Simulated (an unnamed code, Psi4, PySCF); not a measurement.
Molecule: C2H2ClF3, charge 0, multiplicity 1. SMILES: FC(F)(F)CCl
Geometry: optimised at B3LYP-D3(BJ)/def2-TZVP (unnamed code).

Quantity: atomisation energy, in kcal/mol. Terms: spin-orbit terms left out; open shells spin-unrestricted; LANL2DZ with its own core potentials from Na on; atomisation electronic, to ground-state atoms; 6-31G* and kin with 6d, 5d where marked; valence correlation only; no dispersion term unless named; non-relativistic; 6-311+G** with 5d, 6d on Na to Ar in the unnamed code. Basis-set limits of correlation are two-point, X^-3; Hartree-Fock from the larger set. [CCSD(T)-MP2]/basis is that difference in the basis named. First-principles rows: single points at B3LYP-D3(BJ) geometries (unnamed code).

Coupled cluster (unnamed code) is a level with limits of its own, used here on species with T1 under 0.025 (0.045 for open shells) and stable references: RI-MP2/CBS(aug-cc-pV(T+d)Z,aug-cc-pV(Q+d)Z)+[CCSD(T)-MP2]/aug-cc-pV(T+d)Z.

Value to compare with, RI-MP2/CBS(aug-cc-pV(T+d)Z,aug-cc-pV(Q+d)Z)+[CCSD(T)-MP2]/aug-cc-pV(T+d)Z (unnamed code): 734.0 kcal/mol.

```
level               program  atomisation energy (kcal/mol)  difference
------------------  -------  -----------------------------  ----------
HF/6-31G*           unnamed                          506.9      -227.1
PBE/LANL2DZ         unnamed                          694.2       -39.8
PBE/6-31G*          unnamed                          774.0        40.0
PBE/def2-SVP        unnamed                          778.3        44.3
PBE/6-311+G**       unnamed                          750.5        16.5
BLYP/6-31G*         unnamed                          739.3         5.3
B3LYP/3-21G         unnamed                          699.8       -34.2
B3LYP/6-31G*        unnamed                          730.2        -3.8
B3LYP/def2-SVP      unnamed                          735.9         1.9
PBE0/6-31G*         unnamed                          743.4         9.4
wB97X-D/6-31G*         Psi4                          737.1         3.1
MP2/STO-3G          unnamed                          614.6      -119.4
MP2/LANL2DZ         unnamed                          570.0      -164.0
B3PW91/6-31G* (5d)    PySCF                          737.9         3.9
wB97X-V/def2-TZVPD  unnamed                          735.2         1.2
```

Among the 14 habitual levels, HF/6-31G* lies farthest from RI-MP2/CBS(aug-cc-pV(T+d)Z,aug-cc-pV(Q+d)Z)+[CCSD(T)-MP2]/aug-cc-pV(T+d)Z (unnamed code) (-227.1 kcal/mol) and B3LYP/def2-SVP nearest (1.9); 8 of 14 lie above it, and their mean absolute difference is 50.9 kcal/mol, the median 25.4. One case shows no general order.

The levels are drawn from those run, B3LYP/6-31G* more often than the rest, none by its result; left out are runs that failed, that the program found above a lower state of the same kind, or whose <S^2> lies over 0.5 above the pure value.
